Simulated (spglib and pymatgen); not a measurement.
# Tb(FeSi)₂: one structure

A powder of Tb(FeSi)2 is tetragonal.

Simulated powder pattern, Cu Kα, λ = 1.54184 Å (kinematic, ideal powder, no thermal factors, no anomalous dispersion; the 18 strongest lines at most, above 1 %, up to 2θ = 90°):

```
2θ (°)  I/Imax (%)
------  ----------
24.41           59
32.02           10
36.49           64
37.39          100
38.13           16
45.92           43
52.68           16
53.80           16
60.03           30
61.16           16
66.96           13
68.42           20
72.42          3.0
73.37           13
78.74          6.8
79.29           21
79.74          7.0
81.57          3.5
```

**Question.** What lattice and cell parameters give these lines?

**Answer.** Centring I, a = b = 3.953 Å, c = 9.442 Å, α = β = γ = 90.00°. Lines: 24.41° (101), 32.02° (110), 36.49° (103), 37.39° (112), 38.13° (004), 45.92° (200), 52.68° (211), 53.80° (105), 60.03° (213), 61.16° (204), 66.96° (220), 68.42° (116), 72.42° (301), 73.37° (215), 78.74° (303), 79.29° (312), 79.74° (224), 81.57° (008). The structure behind the pattern has space group I4/mmm (No. 139); the lines alone need not fix it.

Coordinates from mp-5399 of the Materials Project (computed, not measured). Analysis: spglib and pymatgen, 0.01 Å.
